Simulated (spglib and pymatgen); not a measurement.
**ErCdNi4: one structure**

A powder of ErCdNi4 is cubic.

Simulated powder pattern, Mo Kα, λ = 0.71073 Å (kinematic, ideal powder, no thermal factors, no anomalous dispersion; the 18 strongest lines at most, above 1 %, up to 2θ = 45°):

```
2θ (°)  I/Imax (%)
------  ----------
10.19          8.5
11.77          2.4
16.68           56
19.58          100
20.46           19
25.83          3.1
26.51          1.2
29.10           23
30.91           34
33.72           25
35.32          2.5
37.85          9.8
39.30           11
39.77          6.0
42.96          1.5
```

Q: Index the lines and give the lattice centring and cell parameters.

A: With 1/d² = (h² + k² + l²)/a², the values of sin²θ stand in the ratios 3 : 4 : 8 : 11 : 12 : 19 : 20 : 24 : 27 : 32 : 35 : 40 : 43 : 44 : 51. Centring F, a = 6.930 Å, b = 6.930 Å, c = 6.930 Å, α = 90.00°, β = 90.00°, γ = 90.00°. Lines: 10.19° (111), 11.77° (200), 16.68° (220), 19.58° (311), 20.46° (222), 25.83° (331), 26.51° (420), 29.10° (422), 30.91° (511)+(333), 33.72° (440), 35.32° (531), 37.85° (620), 39.30° (533), 39.77° (622), 42.96° (711)+(551). The structure behind the pattern has space group F-43m (No. 216); the lines alone need not fix it.

The structure is the DFT-relaxed one (GGA, GGA+U or r2SCAN) of Materials Project entry mp-1072598. (spglib and pymatgen; tolerance 0.01 Å.)
